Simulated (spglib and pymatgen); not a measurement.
**La$_{4}$Pb$_{3}$ in I-43d**

Space group I-43d (No. 220); a = 9.926 Å, b = 9.926 Å, c = 9.926 Å, α = 90.00°, β = 90.00°, γ = 90.00°

```tsv
atom	site	symmetry	x	y	z
La	16c	.3.	0.1814	0.1814	0.1814
Pb	12b	-4..	0.1250	0.5000	0.2500
```

The cell is strained by -3 % along [111]; perpendicular directions and fractional coordinates are kept.

**Question.** Give the symmetry of the changed crystal and its independent sites.

**Answer.** Trigonal, point group 3m (order 6, from 24), Pearson symbol hR14. Sites in one of the equivalent settings:

Space group R3c, hexagonal axes (No. 161); a = 14.037 Å, b = 14.037 Å, c = 8.338 Å, α = 90.00°, β = 90.00°, γ = 120.00°

| atom | site | symmetry | x | y | z |
|---|---|---|---|---|---|
| La | 18b | 1 | 0.5915 | 0.0457 | 0.0457 |
| La | 6a | 3. | 0.0000 | 0.0000 | 0.3628 |
| Pb | 18b | 1 | 0.1667 | 0.2083 | 0.0833 |

Coordinates from mp-571336 of the Materials Project (computed, not measured). By spglib and pymatgen, symprec 0.01 Å.
